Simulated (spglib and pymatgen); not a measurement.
Simulated powder pattern, Fe Kα, λ = 1.93735 Å (kinematic, ideal powder, no thermal factors, no anomalous dispersion; the 14 strongest lines at most, above 1 %, up to 2θ = 90°):

| 2θ (°) | I/Imax (%) |
|---|---|
| 24.57 | 15 |
| 31.48 | 18 |
| 38.00 | 100 |
| 40.46 | 81 |
| 47.91 | 7.6 |
| 52.15 | 17 |
| 52.31 | 10.0 |
| 56.71 | 51 |
| 66.96 | 18 |
| 68.15 | 7.6 |
| 71.96 | 35 |
| 73.59 | 20 |
| 81.25 | 13 |
| 87.52 | 15 |

Problem. To which candidate does the pattern belong?
A) La4Ti3O12, R-3, hexagonal axes (No. 148), a = b = 5.6022 Å, c = 26.3702 Å, α = β = 90.00°, γ = 120.00°
B) LaScO3, Pnma (No. 62), a = 5.8035 Å, b = 8.1023 Å, c = 5.6851 Å, α = β = γ = 90.00°
C) Ti(SeO3)2, P2₁/c (No. 14), a = 4.7643 Å, b = 8.3411 Å, c = 6.7997 Å, α = γ = 90.00°, β = 110.73°
D) Sr4Ti3O10, I4/mmm (No. 139), a = b = 3.9107 Å, c = 28.1832 Å, α = β = γ = 90.00°

Solution. A, La4Ti3O12, R-3, hexagonal axes (No. 148), a = b = 5.6022 Å, c = 26.3702 Å, α = β = 90.00°, γ = 120.00°

Other candidates: Sr4Ti3O10, DFT-relaxed, Materials Project mp-31213; LaScO3, DFT-relaxed, Materials Project mp-31116; Ti(SeO3)2, DFT-relaxed, Materials Project mp-29260.

Coordinates from mp-3249 of the Materials Project (computed, not measured). Analysis: spglib and pymatgen, 0.01 Å.
